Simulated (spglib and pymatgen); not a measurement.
```cif
data_Ba6Cu4Er4O20Pt2
_chemical_formula_sum 'Ba6 Er4 Cu4 Pt2 O20'
_space_group_name_H-M_alt 'C2/m'
_space_group_IT_number 12
_space_group_name_Hall '-C 2y'
_cell_length_a 12.53921
_cell_length_b 5.85798
_cell_length_c 7.49914
_cell_angle_alpha 90.000
_cell_angle_beta 105.761
_cell_angle_gamma 90.000
loop_
_space_group_symop_operation_xyz
  'x, y, z'
  '-x, -y, -z'
  '-x, y, -z'
  'x, -y, z'
  'x+1/2, y+1/2, z'
  '-x+1/2, -y+1/2, -z'
  '-x+1/2, y+1/2, -z'
  'x+1/2, -y+1/2, z'
loop_
_atom_site_label
_atom_site_type_symbol
_atom_site_symmetry_multiplicity
_atom_site_Wyckoff_symbol
_atom_site_fract_x
_atom_site_fract_y
_atom_site_fract_z
_atom_site_occupancy
Ba1 Ba 2 a 0.00000 0.00000 0.00000 1
Ba2 Ba 4 i 0.15400 0.00000 0.54510 1
Er1 Er 4 i 0.31080 0.00000 0.12560 1
Cu1 Cu 4 i 0.08890 0.50000 0.19730 1
Pt1 Pt 2 d 0.00000 0.50000 0.50000 1
O1 O 4 i 0.33160 0.00000 0.44450 1
O2 O 8 j 0.18400 0.27170 0.12290 1
O3 O 8 j 0.01800 0.71960 0.71960 1
```

Question: Decompose the zone-centre vibrations into irreducible representations and say which are IR or Raman active.

Answer: Point group 2/m, 18 atoms in the primitive cell, 54 modes. Γ = 14Ag + 10Bg + 12Au + 18Bu. Acoustic: Au + 2Bu. IR active: 11Au + 16Bu. Raman active: 14Ag + 10Bg. Silent: none. (Labels as in phonopy's character tables, standard setting.)

The structure is the DFT-relaxed one (GGA, GGA+U or r2SCAN) of Materials Project entry mp-8837. Worked out with spglib and pymatgen to 0.01 Å.
